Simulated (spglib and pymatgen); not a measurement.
Simulated powder pattern, Fe Kα, λ = 1.93735 Å (kinematic, ideal powder, no thermal factors, no anomalous dispersion; the 14 strongest lines at most, above 1 %, up to 2θ = 90°):

| 2θ (°) | I/Imax (%) |
|---|---|
| 29.97 | 31 |
| 33.78 | 65 |
| 38.13 | 100 |
| 52.53 | 38 |
| 57.44 | 33 |
| 61.66 | 16 |
| 62.28 | 6.9 |
| 66.14 | 24 |
| 68.32 | 10 |
| 71.04 | 17 |
| 81.57 | 12 |
| 83.22 | 8.8 |
| 89.26 | 6.7 |
| 89.81 | 17 |

Q: To which candidate does the pattern belong?
(A) TlBiS2, R-3m, hexagonal axes (No. 166), a = b = 4.1230 Å, c = 22.2220 Å, α = β = 90.00°, γ = 120.00°
(B) TbTlS2, R-3m, hexagonal axes (No. 166), a = b = 4.0317 Å, c = 22.4780 Å, α = β = 90.00°, γ = 120.00°
(C) TlAgS, Pnma (No. 62), a = 8.6671 Å, b = 4.4663 Å, c = 7.3279 Å, α = β = γ = 90.00°
(D) CsTbS2, R-3m, hexagonal axes (No. 166), a = b = 4.0951 Å, c = 24.2581 Å, α = β = 90.00°, γ = 120.00°

A: B, TbTlS2, R-3m, hexagonal axes (No. 166), a = b = 4.0317 Å, c = 22.4780 Å, α = β = 90.00°, γ = 120.00°

Other candidates: TlBiS2, DFT-relaxed, Materials Project mp-554310; TlAgS, DFT-relaxed, Materials Project mp-1095594; CsTbS2, DFT-relaxed, Materials Project mp-9085.

Structure: Materials Project mp-999119, relaxed with DFT. Analysis: spglib and pymatgen, 0.01 Å.
